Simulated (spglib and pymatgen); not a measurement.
Pr4CdNi structure problem

```yaml
crystal:
  lattice:
    - [0.00000, 7.00492, 7.00492]
    - [7.00492, 0.00000, 7.00492]
    - [7.00492, 7.00492, 0.00000]
  atoms:
    - { symbol: Pr, position: [0.90219, 0.29343, 0.90219] }
    - { symbol: Pr, position: [0.90219, 0.90219, 0.29343] }
    - { symbol: Pr, position: [0.90219, 0.90219, 0.90219] }
    - { symbol: Pr, position: [0.29343, 0.90219, 0.90219] }
    - { symbol: Pr, position: [0.05823, 0.44177, 0.44177] }
    - { symbol: Pr, position: [0.05823, 0.05823, 0.44177] }
    - { symbol: Pr, position: [0.44177, 0.05823, 0.05823] }
    - { symbol: Pr, position: [0.44177, 0.44177, 0.05823] }
    - { symbol: Pr, position: [0.44177, 0.05823, 0.44177] }
    - { symbol: Pr, position: [0.05823, 0.44177, 0.05823] }
    - { symbol: Pr, position: [0.68760, 0.31240, 0.31240] }
    - { symbol: Pr, position: [0.68760, 0.68760, 0.31240] }
    - { symbol: Pr, position: [0.31240, 0.68760, 0.68760] }
    - { symbol: Pr, position: [0.31240, 0.31240, 0.68760] }
    - { symbol: Pr, position: [0.31240, 0.68760, 0.31240] }
    - { symbol: Pr, position: [0.68760, 0.31240, 0.68760] }
    - { symbol: Cd, position: [0.67129, 0.98613, 0.67129] }
    - { symbol: Cd, position: [0.67129, 0.67129, 0.98613] }
    - { symbol: Cd, position: [0.67129, 0.67129, 0.67129] }
    - { symbol: Cd, position: [0.98613, 0.67129, 0.67129] }
    - { symbol: Ni, position: [0.10766, 0.67702, 0.10766] }
    - { symbol: Ni, position: [0.10766, 0.10766, 0.67702] }
    - { symbol: Ni, position: [0.10766, 0.10766, 0.10766] }
    - { symbol: Ni, position: [0.67702, 0.10766, 0.10766] }
```

**Question.** Compute the reciprocal basis b1, b2, b3 (a_i·b_j = 2π δ_ij).

**Answer.** rows in 1/Å:
```
-0.4485   0.4485   0.4485
 0.4485  -0.4485   0.4485
 0.4485   0.4485  -0.4485
```

Zone volume 0.3608 Å⁻³.

**Question.** Reduce the Γ-centred 4×4×4 Monkhorst–Pack mesh by symmetry and time reversal: how many points are left?

**Answer.** 8 of 64.

**Question.** Give a standard band path and its points in this reciprocal basis.

**Answer.** This is not unique; one that fits is the path of Hinuma et al. (seekpath, lattice type cF2): Γ–X, X–U, K–Γ, Γ–L, L–W, W–X.

```
point      k1      k2      k3
-----  ------  ------  ------
Γ      0.0000  0.0000  0.0000
X      0.5000  0.0000  0.5000
U      0.6250  0.2500  0.6250
K      0.3750  0.3750  0.7500
L      0.5000  0.5000  0.5000
W      0.5000  0.2500  0.7500
```

The structure is the DFT-relaxed one (GGA, GGA+U or r2SCAN) of Materials Project entry mp-1209942. Worked out with spglib and pymatgen to 0.01 Å.
